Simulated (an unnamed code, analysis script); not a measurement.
## Stoner picture of CaMn2P2

Is CaMn2P2 magnetic, nearly magnetic or plainly paramagnetic? E(M) and M(B) tell.

Method: PBEsol, PAW set soft_1 (files made for PBE), in the unnamed code.

### 1. Starting point

Symmetry: P-3m1, No. 164, trigonal system. Conventional cell: a = 3.795 Å, b = 3.795 Å, c = 6.782 Å, α = 90.00°, β = 90.00°, γ = 120.00°. Ca has 6 P at 2.91 Å nearest. Nearest to Mn lie 4 P at 2.27 to 2.30 Å. P has 4 Mn at 2.27 to 2.30 Å and 3 Ca at 2.91 Å nearest. Farther neighbours are not listed.

The cell comes from the Materials Project, a database of computed structures, and the real compound, where it exists, may take another one.

The cell of this run holds 5 atoms, 2 of them with a starting moment; values «a cell» refer to the cell of the run in question.

### 2. The collinear state

First a free collinear run, to see which state the typed moments lead to.

Contents of input.yaml:

```yaml
crystal:
  lattice:
    - [3.7945547274, 0.0, 0.0]
    - [-1.8972773637, 3.28618079, 0.0]
    - [0.0, 0.0, 6.781744]
  atoms:
    - { symbol: Ca, position: [0.0, 0.0, 0.0] }
    - { symbol: Mn, position: [0.33333333, 0.66666667, 0.61665], spin: 3.5 }
    - { symbol: Mn, position: [0.66666667, 0.33333333, 0.38335], spin: 3.5 }
    - { symbol: P, position: [0.66666667, 0.33333333, 0.718005] }
    - { symbol: P, position: [0.33333333, 0.66666667, 0.281995] }
magnetization:
  spin_polarized: true
kpoints:
  mp_grid: { grid: [10, 10, 6] }
hamiltonian:
  xc: pbesol
  pseudopotentials: { kind: paw, paw: { folder: soft_1 }, xc_functional: pbe }
scf:
  occupations: { method: fermi_dirac, width: 0.05 }
  max_iter: 120
  convergence: { dr2_threshold: 1.0e-08 }
  lower_state_search: "off"
output:
  write_density: true
  write_potential: true
  elf: true
  volumetric_format: npy
```

Command:

```console
$ dft run input.yaml --threads 1 --pin off --max-ram 2560MiB --backend cpu --events-out ev --progress --plain --runs-dir out
```

Numbers of over 12 decimals in the logs are rounded to 6 here.

Output:

```text
Engine: dft, x86_64-unknown-linux-gnu
Pseudopotentials: kind: paw
Pseudopotential: Ca, paw, valence charge 10, recommended cutoff 420 eV (normal), soft_1/Ca.paw
Pseudopotential: Mn, paw, valence charge 15, recommended cutoff 420 eV (normal), soft_1/Mn.paw
Pseudopotential: P, paw, valence charge 5, recommended cutoff 420 eV (normal), soft_1/P.paw
Functional definition: PBEsol
  exchange = pbesol_x
  correlation = pbesol_c
Crystal: 5 atoms, lattice volume = 84.566 Å³
Basis set: ecut = 420 eV, 1643 PW (Γ)
Bands: 35, of which v1, the nominal top of the filled ones, is band 25 counted from 1 (24 counted from 0)
Symmetry: 12 space group operations
Space group: P-3m1 (ITA 164), of the structure as read, at distance tolerance 4.4e-5 Å
Magnetic group: BNS 164.85 (UNI 1315), of the structure as read, at distance tolerance 4.4e-5 Å
k-points: 72 of 600
Non-local potential: Ca, projectors of the file, l = 0: 3, l = 1: 2, l = 2: 2
Non-local potential: Mn, projectors of the file, l = 0: 3, l = 1: 2, l = 2: 3, l = 3: 1
Non-local potential: P, projectors of the file, l = 0: 2, l = 1: 2, l = 2: 1
PAW form: soft (Blöchl's): semilocal exchange-correlation on the pseudo side does not see the compensation charge
PAW frozen core: Ca, regenerated for the run's functional, and the local potential with it (the file was generated under x = pbe(κ = 0.804, μ = 0.219515), c = pbe(β = 0.066725))
PAW frozen core: Mn, regenerated for the run's functional, and the local potential with it (the file was generated under x = pbe(κ = 0.804, μ = 0.219515), c = pbe(β = 0.066725))
PAW frozen core: P, regenerated for the run's functional, and the local potential with it (the file was generated under x = pbe(κ = 0.804, μ = 0.219515), c = pbe(β = 0.066725))
PAW one-centre angular grid: Ca, 110 points (default); XC on 64 Gauss nodes
PAW one-centre angular grid: Mn, 590 points (default); XC on 64 Gauss nodes
PAW one-centre angular grid: P, 110 points (default); XC on 64 Gauss nodes
Initial density: superposition of atomic densities (chi_scale 0.1, normalization cell, long waves kept (reshape's long-wave potential 0.13 eV rms))
Starting moments: Σ|m| = 7 μB on 2 of 5 sites
Initial wavefunctions: pseudopotential atomic-orbital guess
Functional: x = pbesol(κ = 0.804, μ = 0.123457), c = pbesol(β = 0.046)
SCF iter   1: F=—  HF=-11015.008047 eV  |F-HF|=—  |Δ(HF+E_count)|=         —  Δρ=4.65e-2 (↑4.65e-2 ↓4.02e-2)  dr2=2.96e0  dr2_m=1.15e0  M=5.010 μB ∫|m|=5.680 μB  β_m=0.30  ethr=3.10e-3  ⟨swp⟩=9.7  Hψ=27203  notcnv=0  defer=2
preconditioner: auto → Kerker (q_TF=auto, 2.500 Å⁻¹)  [metal: Δε(μ)=0.008 eV  Ē_g=6.497 eV  σ=0.050 eV  W_gap=0.04  n_scr=22 (ndim 8)  ℏωp=20.6 eV  f_vac=0.000  D(μ)=3.86/eV (n_scr^D=36)]
spin=Collinear: Kerker preconditioning applied to the charge; magnetization (m = ρ↑ − ρ↓) channel mixes plain (no charge-response kernel on spin).
SCF iter   2: F=—  HF=-11014.730423 eV  |F-HF|=—  |Δ(HF+E_count)|=   2.78e-1  Δρ=4.54e-2 (↑3.54e-2 ↓4.54e-2)  dr2=1.27e0  dr2_m=1.11e0  M=4.973 μB ∫|m|=5.668 μB  β_m=0.30  ethr=3.10e-3  ⟨swp⟩=2.3  Hψ=7248  notcnv=0  defer=345
Mixer restart at iter 2: flushing history
spin-set hold released at iteration 2 (the charge has settled, or the pull on large starting moments outlasts its swing): the magnetisation degrees of freedom join the quasi-Newton model from the next iteration; the mixer history was flushed
SCF iter   3: F=—  HF=-11014.738440 eV  |F-HF|=—  |Δ(HF+E_count)|=   8.02e-3  Δρ=3.67e-2 (↑3.14e-2 ↓3.67e-2)  dr2=7.35e-1  dr2_m=8.09e-1  M=4.785 μB ∫|m|=5.470 μB  β_m=0.48  ethr=2.54e-3  ⟨swp⟩=2.1  Hψ=5713  notcnv=0  defer=347
SCF iter   4: F=—  HF=-11014.855556 eV  |F-HF|=—  |Δ(HF+E_count)|=   1.17e-1  Δρ=1.87e-2 (↑4.73e-3 ↓1.87e-2)  dr2=2.64e-1  dr2_m=9.14e-2  M=4.197 μB ∫|m|=4.830 μB  β_m=0.57  ethr=1.47e-3  ⟨swp⟩=3.8  Hψ=8442  notcnv=0  defer=350
SCF iter   5: F=—  HF=-11014.862427 eV  |F-HF|=—  |Δ(HF+E_count)|=   6.87e-3  Δρ=1.26e-2 (↑1.26e-2 ↓3.49e-3)  dr2=1.68e-1  dr2_m=2.18e-2  M=3.897 μB ∫|m|=4.456 μB  β_m=0.60  ethr=5.27e-4  ⟨swp⟩=3.1  Hψ=9154  notcnv=0  defer=365
SCF iter   6: F=—  HF=-11014.855709 eV  |F-HF|=—  |Δ(HF+E_count)|=   6.72e-3  Δρ=4.86e-3 (↑4.86e-3 ↓1.65e-3)  dr2=2.41e-2  dr2_m=3.94e-3  M=3.834 μB ∫|m|=4.363 μB  β_m=0.80  ethr=3.35e-4  ⟨swp⟩=2.0  Hψ=6136  notcnv=0  defer=371
SCF iter   7: F=—  HF=-11014.856743 eV  |F-HF|=—  |Δ(HF+E_count)|=   1.03e-3  Δρ=9.02e-4 (↑9.02e-4 ↓4.31e-4)  dr2=1.26e-3  dr2_m=1.35e-4  M=3.784 μB ∫|m|=4.283 μB  β_m=0.84  ethr=4.83e-5  ⟨swp⟩=2.0  Hψ=6079  notcnv=0  defer=371
SCF iter   8: F=—  HF=-11014.856805 eV  |F-HF|=—  |Δ(HF+E_count)|=   6.24e-5  Δρ=3.67e-4 (↑1.88e-4 ↓3.67e-4)  dr2=2.15e-4  dr2_m=1.10e-5  M=3.773 μB ∫|m|=4.269 μB  β_m=0.92  ethr=2.53e-6  ⟨swp⟩=2.1  Hψ=6142  notcnv=0  defer=371
SCF iter   9: F=—  HF=-11014.856806 eV  |F-HF|=—  |Δ(HF+E_count)|=   5.49e-7  Δρ=9.60e-5 (↑9.60e-5 ↓5.57e-5)  dr2=1.27e-5  dr2_m=8.61e-7  M=3.767 μB ∫|m|=4.261 μB  β_m=0.84  ethr=4.30e-7  ⟨swp⟩=1.5  Hψ=5496  notcnv=0  defer=371
SCF iter  10: F=—  HF=-11014.856798 eV  |F-HF|=—  |Δ(HF+E_count)|=   8.15e-6  Δρ=5.99e-5 (↑5.99e-5 ↓5.24e-5)  dr2=1.23e-5  dr2_m=2.93e-8  M=3.766 μB ∫|m|=4.260 μB  β_m=0.92  ethr=2.55e-8  ⟨swp⟩=2.4  Hψ=7845  notcnv=0  defer=371
SCF iter  11: F=—  HF=-11014.856798 eV  |F-HF|=—  |Δ(HF+E_count)|=   6.34e-7  Δρ=1.00e-5 (↑1.00e-5 ↓9.54e-6)  dr2=5.37e-7  dr2_m=4.22e-9  M=3.767 μB ∫|m|=4.261 μB  β_m=0.90  ethr=2.46e-8  ⟨swp⟩=1.7  Hψ=4973  notcnv=0  defer=371
SCF iter  12: F=—  HF=-11014.856798 eV  |F-HF|=—  |Δ(HF+E_count)|=   4.36e-7  Δρ=1.09e-5 (↑1.09e-5 ↓8.63e-6)  dr2=4.34e-7  dr2_m=1.48e-9  M=3.767 μB ∫|m|=4.261 μB  β_m=0.95  ethr=1.07e-9  ⟨swp⟩=1.9  Hψ=5609  notcnv=0  defer=371
SCF iter  13: F=—  HF=-11014.856798 eV  |F-HF|=—  |Δ(HF+E_count)|=   3.16e-8  Δρ=3.17e-6 (↑3.17e-6 ↓2.46e-6)  dr2=3.66e-8  dr2_m=1.51e-10  M=3.767 μB ∫|m|=4.261 μB  β_m=0.79  ethr=8.68e-10  ⟨swp⟩=1.1  Hψ=4702  notcnv=0  defer=371
SCF iter  14: F=-11014.856798 eV  HF=-11014.856798 eV  |F-HF|=5.00e-10  |Δ(HF+E_count)|=   4.08e-9  Δρ=3.71e-7 (↑3.71e-7 ↓2.92e-7)  dr2=5.75e-10  dr2_m=2.10e-12  M=3.767 μB ∫|m|=4.261 μB  ethr=2.00e-11  ⟨swp⟩=11.2  Hψ=19300  notcnv=0
SCF 1 converged in 14 iterations: F = -11014.856798 eV  dr2 = 5.75e-10
  greatest PAW one-centre occupation: 1.000 electrons in one spin orbital (limit 2), on the Mn atom at site 2 (counted from 0), in its partial waves of l = 1
SCF converged after 14 iterations
Magnetization: 3.7666 μB (26.8833 up, 23.1167 down)
Absolute magnetization: 4.2632 μB (∫|ρ↑−ρ↓|, with the PAW one-centre terms)
Spin contamination: 0.1248 ħ² per cell (⟨S²⟩ above its minimum at these occupations)
Per-site moments (μB) at R_I (Å): [(-0.00438707, 1.199580), (1.811583, 0.936187122057), (1.811583, 0.936187), (-0.074158, 0.936187), (-0.074158, 0.936187122057)]
Free energy (F): -11014.856798 eV
Harris-Foulkes:  -11014.856798 eV  (|F-HF|=5.00e-10)
Internal energy: -11014.830231 eV  (E = F + TS)
E sigma→0 (E₀):  -11014.843515 eV
Entropy (-TS):   -0.026567 eV (-5.313 meV/atom)
Fermi energy:    10.885259 eV
--- Per-component energies (eV) ---
  E_band       = -650.671702
  E_kinetic    = 1036.115054
  E_local      = -6638.726562  (includes V_loc(G=0)·N_el)
  E_nonlocal   = 1074.402054
  E_hartree    = 2613.484530
  E_xc         = -491.035289
  E_vxc        = -562.906128  (∫ρ·V_xc dr)
  E_paw        = -4525.584516  (= ΣΔE_a)
  E_vpaw       = -786.527287  (= ΣTr[D̂ρ^β])
  E_aug_tail   = 0.000185  (compensation charges beyond the density's cutoff)
  E_ewald      = -4084.035975
  E_core_change = 0.550288  (= ΣΔE_core)
  E_smearing   = -0.026567  (= −TS)
  E_closure    = -0.000000  (closes the sum)
  Σ components = -11014.856798   (vs F -11014.856798, Δ=0.00e0)
--- Band table (eV; the first three rows and the last of 144) ---
  k-point 0 ↑: bands = [... 21 lower, 8.9740, 9.7117, 10.1609, 10.1609, 12.3178, 12.3178, 12.8788, 13.3438, ... 6 higher]
  k-point 1 ↑: bands = [... 21 lower, 8.9968, 9.7096, 10.1391, 10.1391, 12.2416, 12.3389, 12.3389, 13.4934, ... 6 higher]
  k-point 2 ↑: bands = [... 21 lower, 9.0441, 9.7090, 10.0948, 10.0948, 11.6358, 12.3918, 12.3918, 13.2084, ... 6 higher]
  k-point 71 ↓: bands = [... 21 lower, 10.0855, 10.3680, 10.5800, 11.1664, 11.7375, 11.8325, 12.4893, 12.6656, ... 6 higher]
```

The job ended after 86 s (1 thread of Intel Xeon at 2.50GHz (Skylake/Cascade Lake), shared host; peak memory 0.55 GiB).

Spin moment in the atom's sphere by atom:

| atom | spin moment in the atom's sphere (μB) |
| --- | --- |
| Ca1 | 0.00 |
| Mn2 | 1.81 |
| Mn3 | 1.81 |
| P4 | -0.07 |
| P5 | -0.07 |

Tables count atoms from 1; parts of the log count from 0.

The run ends ferromagnetic, with a net moment of 3.77 μB a cell. Only this order was typed.

Spin density in the ac plane at fractional y = 0.333, with atoms of Mn and P within 0.2 Å of it.

Ten even steps from '0' (0.0 e/Å³) to '9' (3.5 e/Å³), each cell a mean:
```
00000000000000
00000000000000
00000000000000
00000000000000
00000000000000
00000000000000
00000000000000
00000000000000
00000000000000
00000000000000
00000000000000
00000000000000
00000000121000
00000001365100
00000001598300
00000001354100
00000000111000
00000000000000
00000000000000
00000000000000
00000000000000
00000000000000
00000000000000
00000000000000
```
Columns run along a (3.8 Å), rows up along c (6.8 Å). Atoms in or near the plane, at fractional coordinates: Mn at (0.67, 0.38), P at (0.67, 0.72).

Valence density in the ac plane at fractional y = 0.333, with atoms of Mn and P within 0.2 Å of it. It is the smooth field of the valence electrons, not physical close to the nuclei.

Values in e/Å³, 24 rows by 14 columns, each cell a mean:
```
 0  0  0  0  0  0  0  0  0  0  0  0  0  0
 0  0  0  0  0  0  0  0  0  0  0  0  0  0
 0  0  0  0  0  0  0  0  0  0  0  0  0  0
 0  0  0  0  0  0  0  0  1  1  1  0  0  0
 0  0  0  0  0  0  0  1  1  1  1  1  1  0
 0  0  0  0  0  0  1  1  0  0  0  1  1  0
 0  0  0  0  0  0  1  1  0  0  0  1  1  0
 0  0  0  0  0  0  1  1  1  0  0  1  1  0
 0  0  0  0  0  0  0  1  1  1  1  1  1  0
 0  0  0  0  0  0  0  0  1  1  1  1  0  0
 0  0  0  0  0  0  0  0  1  1  1  0  0  0
 0  0  0  0  0  0  0  0  1  1  1  1  0  0
 0  0  0  0  0  0  0  1  4  6  5  2  1  0
 0  0  0  0  0  0  1  3 10 17 14  5  1  0
 0  0  0  0  0  0  1  4 15 25 20  7  2  0
 0  0  0  0  0  0  1  3  9 16 13  5  1  0
 0  0  0  0  0  0  0  1  3  5  4  2  1  0
 0  0  0  0  0  0  0  0  1  1  1  0  0  0
 0  0  0  0  0  0  0  0  0  0  0  0  0  0
 0  0  0  0  0  0  0  0  0  0  0  0  0  0
 0  0  0  0  0  0  0  0  0  0  0  0  0  0
 0  0  0  0  0  0  0  0  0  0  0  0  0  0
 0  0  0  0  0  0  0  0  0  0  0  0  0  0
 0  0  0  0  0  0  0  0  0  0  0  0  0  0
```
Columns run along a (3.8 Å), rows up along c (6.8 Å). Atoms in or near the plane, at fractional coordinates: Mn at (0.67, 0.38), P at (0.67, 0.72).

ELF in the ac plane at fractional y = 0.333, with atoms of Mn and P within 0.2 Å of it. It is the smooth field of the valence electrons, not physical close to the nuclei.

Ten even steps from '0' (0.01) to '9' (0.83), each cell a mean:
```
01110012444310
00100135777631
21001368999974
42123699999997
64235899867999
64335898201699
63225896100499
42123687311688
31112588766887
21112468888875
21112355544554
32222332222223
33333223455322
34544224787521
45665225898632
57776324687522
67777522455323
78887632122125
77777643111246
55555554322345
22222333333333
10100112222211
01110001121100
01210001122100
```
Columns run along a (3.8 Å), rows up along c (6.8 Å). Atoms in or near the plane, at fractional coordinates: Mn at (0.67, 0.38), P at (0.67, 0.72).

### 3. Denser mesh

Levels at the Fermi energy are partly filled, so moments and energy differences can hang on the k-mesh, and the state is solved again on a denser one.

input.yaml, the sections that differ from step 2:

```yaml
crystal:
  lattice:
    - [3.7945547274, 0.0, 0.0]
    - [-1.8972773637, 3.28618079, 0.0]
    - [0.0, 0.0, 6.781744]
  atoms:
    - { symbol: Ca, position: [0.0, 0.0, 0.0] }
    - { symbol: Mn, position: [0.33333333, 0.66666667, 0.61665], spin: 1.81 }
    - { symbol: Mn, position: [0.66666667, 0.33333333, 0.38335], spin: 1.81 }
    - { symbol: P, position: [0.66666667, 0.33333333, 0.718005] }
    - { symbol: P, position: [0.33333333, 0.66666667, 0.281995] }
kpoints:
  mp_grid: { grid: [12, 12, 6] }
basis:
  ecutwfc: 420.0
checkpoint:
  read: start
  write: ck
  compress: false
  write_wavefunctions: false
  write_every: 100000
# magnetization, hamiltonian, scf: as in step 2
# output: removed
```

Command:

```console
$ dft run input.yaml --threads 2 --pin off --max-ram 5120MiB --backend cpu --events-out ev --progress --plain --runs-dir out
```

Output:

```text
[...]
Absolute magnetization: 4.2485 μB (∫|ρ↑−ρ↓|, with the PAW one-centre terms)
[...]
Per-site moments (μB) at R_I (Å): [(-0.00504334, 1.199580), (1.804809, 0.936187122057), (1.804809, 0.936187), (-0.074227, 0.936187), (-0.074227, 0.936187122057)]
Free energy (F): -11014.856122 eV
[...]
Internal energy: -11014.828835 eV  (E = F + TS)
E sigma→0 (E₀):  -11014.842478 eV
Entropy (-TS):   -0.027287 eV (-5.457 meV/atom)
Fermi energy:    10.886738 eV
[...]
[key lines of the parts left out:]
SCF converged after 6 iterations
Magnetization: 3.7474 μB (26.8737 up, 23.1263 down)
```

The job ended after 54 s (2 threads; peak memory 0.62 GiB).

Spin moment in the atom's sphere by atom:

| atom | spin moment in the atom's sphere (μB) |
| --- | --- |
| Ca1 | -0.01 |
| Mn2 | 1.80 |
| Mn3 | 1.80 |
| P4 | -0.07 |
| P5 | -0.07 |

The run ends ferromagnetic, with a net moment of 3.75 μB a cell, against 3.77 μB on the first mesh.

### 4. The non-magnetic reference

The state without spin is the zero of E(M).

input.yaml, the sections that differ from step 3:

```yaml
crystal:
  lattice:
    - [3.7945547274, 0.0, 0.0]
    - [-1.8972773637, 3.28618079, 0.0]
    - [0.0, 0.0, 6.781744]
  atoms:
    - { symbol: Ca, position: [0.0, 0.0, 0.0] }
    - { symbol: Mn, position: [0.33333333, 0.66666667, 0.61665] }
    - { symbol: Mn, position: [0.66666667, 0.33333333, 0.38335] }
    - { symbol: P, position: [0.66666667, 0.33333333, 0.718005] }
    - { symbol: P, position: [0.33333333, 0.66666667, 0.281995] }
scf:
  occupations: { method: fermi_dirac, width: 0.05 }
  max_iter: 120
  convergence: { dr2_threshold: 1.0e-08 }
# kpoints, hamiltonian, basis: as in step 3
# magnetization: removed
# checkpoint: removed
```

Command:

```console
$ dft run input.yaml --threads 1 --pin off --max-ram 2560MiB --backend cpu --events-out ev --progress --plain --runs-dir out
```

Output:

```text
[...]
Crystal: 5 atoms, lattice volume = 84.566 Å³
Basis set: ecut = 420 eV, 1643 PW (Γ)
Bands: 30, of which v1, the nominal top of the filled ones, is band 25 counted from 1 (24 counted from 0)
Symmetry: 12 space group operations
[...]
k-points: 100 of 864
[...]
SCF iter   1: F=—  HF=-11015.059667 eV  |F-HF|=—  |Δ(HF+E_count)|=         —  Δρ=4.11e-2  dr2=1.59e0  ethr=3.10e-3  ⟨swp⟩=9.2  Hψ=15298  notcnv=0
[...]
SCF iter  11: F=-11014.511284 eV  HF=-11014.511284 eV  |F-HF|=2.83e-9  |Δ(HF+E_count)|=   6.26e-9  Δρ=1.96e-6  dr2=4.67e-9  ethr=2.00e-11  ⟨swp⟩=3.0  Hψ=6992  notcnv=0
SCF 1 converged in 11 iterations: F = -11014.511284 eV  dr2 = 4.67e-9
[...]
SCF converged after 11 iterations
Free energy (F): -11014.511284 eV
[...]
Internal energy: -11014.448907 eV  (E = F + TS)
E sigma→0 (E₀):  -11014.480096 eV
Entropy (-TS):   -0.062377 eV (-12.475 meV/atom)
Fermi energy:    10.767551 eV
[...]
```

It took 44 s on 1 thread; peak memory 0.47 GiB.

The free collinear run lies 345 meV below it.

### 5. Without spin, levels printed

Edit input.yaml of step 4 so:

```diff
@@ -22 +22,3 @@
   ecutwfc: 420.0
+output:
+  eigenvalues: true
```

Output:

```text
[...]
Crystal: 5 atoms, lattice volume = 84.566 Å³
Basis set: ecut = 420 eV, 1643 PW (Γ)
Bands: 30, of which v1, the nominal top of the filled ones, is band 25 counted from 1 (24 counted from 0)
Symmetry: 12 space group operations
[...]
k-points: 100 of 864
[...]
--- Band table (eV; the first three rows and the last of 100) ---
  k-point 0: bands = [... 21 lower, 9.5985, 10.6338, 10.9382, 10.9382, 12.7300, 12.7300, 12.8835, 13.6577, ... 1 higher]
  k-point 1: bands = [... 21 lower, 9.6302, 10.6355, 10.9057, 10.9057, 12.4258, 12.7077, 12.7077, 13.8573, ... 1 higher]
  k-point 2: bands = [... 21 lower, 9.6974, 10.6505, 10.8396, 10.8396, 11.9290, 12.6526, 12.6526, 13.6782, ... 1 higher]
  k-point 99: bands = [... 21 lower, 9.2975, 9.9351, 9.9351, 10.2387, 10.8614, 10.8614, 11.8300, 11.8300, ... 1 higher]
[key lines of the parts left out:]
SCF converged after 11 iterations
Free energy (F): -11014.511284 eV
Fermi energy:    10.767551 eV
```

Elapsed: 41 s, on 1 thread; peak memory 0.47 GiB.

### 6. Total moment fixed at 0.541 μB

Two Fermi levels, one a spin, hold the total moment exactly, which reaches states that a free run would leave.

Contents of input.yaml:

```yaml
crystal:
  lattice:
    - [3.7945547274, 0.0, 0.0]
    - [-1.8972773637, 3.28618079, 0.0]
    - [0.0, 0.0, 6.781744]
  atoms:
    - { symbol: Ca, position: [0.0, 0.0, 0.0] }
    - { symbol: Mn, position: [0.33333333, 0.66666667, 0.61665], spin: 0.2705 }
    - { symbol: Mn, position: [0.66666667, 0.33333333, 0.38335], spin: 0.2705 }
    - { symbol: P, position: [0.66666667, 0.33333333, 0.718005] }
    - { symbol: P, position: [0.33333333, 0.66666667, 0.281995] }
magnetization:
  spin_polarized: true
  initial_magnetization: 0.541
  spin_locking: { lock_magnetization: hard }
kpoints:
  mp_grid: { grid: [12, 12, 6] }
hamiltonian:
  xc: pbesol
  pseudopotentials: { kind: paw, paw: { folder: soft_1 }, xc_functional: pbe }
scf:
  occupations: { method: fermi_dirac, width: 0.05 }
  max_iter: 120
  convergence: { dr2_threshold: 1.0e-08 }
  lower_state_search: "off"
basis:
  ecutwfc: 420.0
```

Output:

```text
[...]
Crystal: 5 atoms, lattice volume = 84.566 Å³
Basis set: ecut = 420 eV, 1643 PW (Γ)
Bands: 31, of which v1, the nominal top of the filled ones, is band 25 counted from 1 (24 counted from 0)
Symmetry: 12 space group operations
[...]
k-points: 100 of 864
[...]
Starting moments: Σ|m| = 0.541 μB on 2 of 5 sites
[...]
SCF iter   1: F=—  HF=-11015.219166 eV  |F-HF|=—  |Δ(HF+E_count)|=         —  Δρ=2.30e-2 (↑2.17e-2 ↓2.30e-2)  dr2=2.53e0  dr2_m=3.06e-3  M=0.541 μB ∫|m|=0.615 μB  β_m=0.30  ethr=3.10e-3  ⟨swp⟩=9.2  Hψ=31964  notcnv=0
[...]
SCF iter  14: F=-11014.526879 eV  HF=-11014.526879 eV  |F-HF|=1.15e-9  |Δ(HF+E_count)|=  5.68e-10  Δρ=6.35e-7 (↑6.35e-7 ↓5.41e-7)  dr2=1.27e-9  dr2_m=3.78e-11  M=0.541 μB ∫|m|=0.727 μB  ethr=5.26e-12  ⟨swp⟩=1.0  Hψ=13285  notcnv=0
SCF 1 converged in 14 iterations: F = -11014.526879 eV  dr2 = 1.27e-9
[...]
SCF converged after 14 iterations
Stability checked in part: among states of this total moment the steps that led to this state did not find it unstable. No probe was made; neither looks for a lower state of another moment (fixed_total_moment; see scf.lower_state_search)
an eigenvalue changed by more than its tolerance at an iteration that met the thresholds in force, so the SCF went on 1 time: the last check found none over its tolerance
Magnetization: 0.5410 μB (25.2705 up, 24.7295 down)
Absolute magnetization: 0.7267 μB (∫|ρ↑−ρ↓|, with the PAW one-centre terms)
[...]
Per-site moments (μB) at R_I (Å): [(-0.011362, 1.199580), (0.291517, 0.936187122057), (0.291517, 0.936187), (-0.017274, 0.936187), (-0.017274, 0.936187122057)]
Free energy (F): -11014.526879 eV
[...]
Internal energy: -11014.467686 eV  (E = F + TS)
E sigma→0 (E₀):  -11014.497283 eV
Entropy (-TS):   -0.059193 eV (-11.839 meV/atom)
Fermi energy:    10.776135 (↑ 10.720209, ↓ 10.832062) eV
[...]
```

Run time: 1.9 min. Hardware: 1 thread; peak memory 0.59 GiB.

The energy is -15.6 meV from the state without spin, and the largest site carries 0.292 μB.

(Part 1 of 2 ends here.)

[Logs and program files are shortened in this print: banners, set-up blocks, solver, clock and traceback lines can be left out without a mark of their own.]

[Logs are printed without paths, hosts, clocks, repeated set-up lines and the standing remarks that a program may print on its own settings, such as how far it seeks lower states.]

[Hosts, paths, dates, database ids (printed as entryN), source tags and the programs' standing remarks are cut or masked in the printed files.]
